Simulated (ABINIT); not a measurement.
```
CELL_PARAMETERS angstrom
      1.62308    -2.81125     0.00000
      1.62308     2.81125     0.00000
      0.00000     0.00000     5.17575
ATOMIC_POSITIONS crystal
  Zr 0.33333 0.66667 0.25966
  Zr 0.66667 0.33333 0.75000
```

Method: PBE, norm-conserving pseudopotentials (PseudoDojo nc-sr-05 PBE standard) (plane waves; ABINIT).

The set-up and first iterations of an ABINIT log for Zr (P-3m1, 2 atoms in the cell):

```
 Symmetries : space group P1 (#  1); Bravais aP (primitive triclinic)

 -outvars: echo values of preprocessed input variables --------
            acell      1.8897261329E+00  1.8897261329E+00  1.8897261329E+00 Bohr
             ecut      3.30000000E+01 Hartree
           enunit           1
              ixc     -101130
           kptopt           2
         kptrlatt        5    0    0      0    5    0      0    0    3
          kptrlen      2.93422501E+01
            natom           2
            nband          12
            ngfft          32      32      54
             nkpt          38
            nstep          50
             nsym           1
           ntypat           1
           occopt           7
            rprim      1.6230748948E+00 -2.8112481822E+00  0.0000000000E+00
                       1.6230748948E+00  2.8112481822E+00  0.0000000000E+00
                       0.0000000000E+00  0.0000000000E+00  5.1757500000E+00
          spgroup           1
           tolvrs      1.00000000E-11
           tsmear      3.67493000E-03 Hartree
            typat      1  1
             xred      3.3333333330E-01  6.6666666670E-01  2.5966000000E-01
                       6.6666666670E-01  3.3333333330E-01  7.5000000000E-01
            znucl       40.00000

== DATASET  1 ==================================================================

 Real(R)+Recip(G) space primitive vectors, cartesian coordinates (Bohr,Bohr^-1):
 R(1)=  3.0671670 -5.3124892  0.0000000  G(1)=  0.1630169 -0.0941178  0.0000000
 R(2)=  3.0671670  5.3124892  0.0000000  G(2)=  0.1630169  0.0941178  0.0000000
 R(3)=  0.0000000  0.0000000  9.7807500  G(3)=  0.0000000  0.0000000  0.1022416
 Unit cell volume ucvol=  3.1874079E+02 bohr^3
 Angles (23,13,12)=  9.00000000E+01  9.00000000E+01  1.20000000E+02 degrees

 getcut: wavevector=  0.0000  0.0000  0.0000  ngfft=  32  32  54
         ecut(hartree)=     33.000   => boxcut(ratio)=   2.01725

12 -101130 2 -1 1622                          pspcod,pspxc,lmax,lloc,mmax
     nproj     2     2     2

   9.02339590E+02                                ecore*ucvol(ha*bohr**3)

_setup2: Arith. and geom. avg. npw (full set) are    2885.880    2885.852
--- !BeginCycle
solver: {iscf: 7, nstep: 50, nline: 4, wfoptalg: 0, }
tolerances: {tolvrs: 1.00E-11, }
...

     iter   Etot(hartree)      deltaE(h)  residm     vres2
 ETOT  1  -101.10335851680    -1.011E+02 5.447E-02 1.461E+01
 ETOT  2  -101.22805946724    -1.247E-01 1.008E-02 5.359E+00
 ETOT  3  -101.23224037346    -4.181E-03 5.879E-03 9.728E+00
 ETOT  4  -101.23507769810    -2.837E-03 3.547E-03 2.543E-01
 ETOT  5  -101.23601990759    -9.422E-04 8.407E-04 8.922E-02
```

### Question
How does the run end?

### Answer
The run ended unconverged after 50 iterations. It gives no final result for the task that was set. The log goes on:

```
   [... 41 lines left out ...]
 ETOT 47  -101.23750508250    -1.280E-06 1.716E-05 1.641E-03
 ETOT 48  -101.23750621286    -1.130E-06 1.269E-05 2.037E-03
 ETOT 49  -101.23750724641    -1.034E-06 1.700E-05 2.651E-03
 ETOT 50  -101.23750834217    -1.096E-06 1.235E-05 3.045E-03

 Cartesian components of stress tensor (hartree/bohr^3)
  sigma(1 1)= -9.41626786E-06  sigma(3 2)= -2.67110071E-07
  sigma(2 2)= -2.15890339E-05  sigma(3 1)=  1.25791625E-07
  sigma(3 3)=  3.77398913E-05  sigma(2 1)= -3.67678129E-06
 scprqt:  WARNING -
  nstep=   50 was not enough SCF cycles to converge;
  potential residual=  3.045E-03 exceeds tolvrs=  1.000E-11

 ----iterations are completed or convergence reached----

 reduced coordinates (array xred) for    2 atoms
       0.333333333300      0.666666666700      0.259660000000
       0.666666666700      0.333333333300      0.750000000000
 cartesian forces (eV/Angstrom) at end:
    1      0.00297841557425    -0.00493007630451    -0.16469032956603
    2     -0.00297841557425     0.00493007630451     0.16469032956603
 frms,max,avg= 9.5142141E-02 1.6469033E-01  -2.320E-04 -9.674E-05  6.593E-04 e/A
 length scales=  1.889726132886  1.889726132886  1.889726132886 bohr
              =  1.000000000000  1.000000000000  1.000000000000 angstroms
 Fermi (or HOMO) energy (eV) =  12.05276   Average Vxc (eV)= -11.25357
 Eigenvalues (   eV  ) for nkpt=  38  k points:
 prteigrs : prtvol=0 or 1, do not print more k-points.

--- !EnergyTerms
   [... lines left out ...]
internal            : -1.01237508342173E+02
'-kT*entropy'       : -4.11229050381705E-16
total_energy        : -1.01237508342173E+02
total_energy_eV     : -2.75481270052881E+03
band_energy         : -1.00769986188301E+01
...

-Cartesian components of stress tensor (GPa)         [Pressure= -6.6046E-02 GPa]
- sigma(1 1)= -2.77036119E-01  sigma(3 2)= -7.85864829E-03
- sigma(2 2)= -6.35171200E-01  sigma(3 1)=  3.70091677E-03
- sigma(3 3)=  1.11034575E+00  sigma(2 1)= -1.08174622E-01

 Calculation completed.
```

The starting cell has typed, rounded lattice constants, without a prior relaxation at this level. Its lattice was rescaled by up to half a per cent. One atom was moved a little off its site on purpose.

The run was DFT, PBE, plane waves, norm-conserving pseudopotentials (PseudoDojo nc-sr-05 PBE standard). Main settings of its input:

| key | value |
|---|---|
| pseudos | [Zr.upf] |
| ecut | 33 Ha |
| occopt | 7 |
| tsmear | 0.00367493 Ha |
| ngkpt | 5 5 3 |
| nshiftk | 1 |
| shiftk | 0 0 0 |
| potentials | PseudoDojo nc-sr-05 PBE standard |
| nband | 12 |
| kptopt | 2 |
| nstep | 50 |
| tolvrs | 1e-11 |
